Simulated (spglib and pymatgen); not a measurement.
Space group C2/c (No. 15); a = 16.3501 Å, b = 16.3526 Å, c = 9.4688 Å, α = γ = 90.00°, β = 104.05°

```json
[
 {"atom": "Rb", "site": "8f", "symmetry": "1", "x": "0.3430", "y": "0.1318", "z": "0.1185"},
 {"atom": "Rb", "site": "8f", "symmetry": "1", "x": "0.1324", "y": "0.0800", "z": "0.6140"},
 {"atom": "Ge", "site": "8f", "symmetry": "1", "x": "0.1023", "y": "0.3692", "z": "0.4023"},
 {"atom": "Ge", "site": "8f", "symmetry": "1", "x": "0.0683", "y": "0.2013", "z": "0.1123"},
 {"atom": "Se", "site": "8f", "symmetry": "1", "x": "0.1733", "y": "0.2836", "z": "0.2637"},
 {"atom": "Se", "site": "8f", "symmetry": "1", "x": "0.0363", "y": "0.7172", "z": "0.0474"},
 {"atom": "Se", "site": "8f", "symmetry": "1", "x": "0.2984", "y": "0.0552", "z": "0.4450"},
 {"atom": "Se", "site": "8f", "symmetry": "1", "x": "0.3744", "y": "0.3801", "z": "0.0318"},
 {"atom": "Se", "site": "4e", "symmetry": "2", "x": "0.0000", "y": "0.1133", "z": "0.2500"},
 {"atom": "Se", "site": "4e", "symmetry": "2", "x": "0.0000", "y": "0.4549", "z": "0.2500"}
]
```

Treat the ions as point charges Rb +1, Ge +4, Se -2: what are the Madelung potentials and the lattice sum per formula unit?

Ewald energy -228.49 eV per Rb2Ge2Se5 (-22046 kJ/mol). Potentials: Rb (8f at 0.343, 0.132, 0.118) -8.87 V, Rb (8f at 0.132, 0.080, 0.614) -10.60 V, Ge (8f at 0.102, 0.369, 0.402) -29.17 V, Ge (8f at 0.068, 0.201, 0.112) -29.75 V, Se (8f at 0.173, 0.284, 0.264) 23.04 V, Se (8f at 0.036, 0.717, 0.047) 23.38 V, Se (8f at 0.298, 0.055, 0.445) 16.22 V, Se (8f at 0.374, 0.380, 0.032) 15.23 V, Se (4e at 0.000, 0.113, 0.250) 21.96 V, Se (4e at 0.000, 0.455, 0.250) 24.13 V (zero of potential: the cell average). This is the point-charge term alone, without repulsion, polarisation or covalency.

Structure: Materials Project mp-541880, relaxed with DFT. Worked out with spglib and pymatgen to 0.01 Å.
